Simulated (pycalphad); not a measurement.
**Phase fractions of Mg-2.94Cu-9.51Zn (at.%)**

Source of the numbers: pycalphad with the COST 507 light-alloy database (1999); pressure 1 atm. The database dates from 1999; later assessments differ in places, in temperatures and in the compounds included. Phase fractions are per mole of atoms. Diffusion is slow at the low end, where real alloys seldom reach equilibrium.

| T (K) | liquid | hcp | LAVES_C15 | LAVES_C36 |
|---|---|---|---|---|
| 830 | 1.000 | - | - | - |
| 790 | 0.794 | 0.206 | - | - |
| 750 | [?] | [?] | - | - |
| 710 | 0.441 | 0.538 | 0.021 | - |
| 670 | - | [?] | [?] | [?] |
| 630 | - | 0.835 | 0.027 | 0.138 |
| 590 | - | 0.830 | 0.013 | 0.157 |
| 550 | - | 0.827 | - | 0.173 |
| 510 | - | 0.824 | - | 0.176 |
| 470 | - | 0.821 | - | 0.179 |
| 430 | - | 0.819 | - | 0.181 |
| 390 | - | 0.817 | - | 0.183 |
| 350 | - | 0.815 | - | 0.185 |

### Question
What belongs in the gaps?

### Answer

- 750, liquid: 0.615
- 750, hcp: 0.385
- 670, hcp: 0.839
- 670, LAVES_C15: 0.044
- 670, LAVES_C36: 0.117

Database names, with the compositions (at.%) that they take in these runs: LAVES_C15: Zn 41-45 Mg 33 Cu 22-26; LAVES_C36: Zn 49-51 Mg 33 Cu 16.
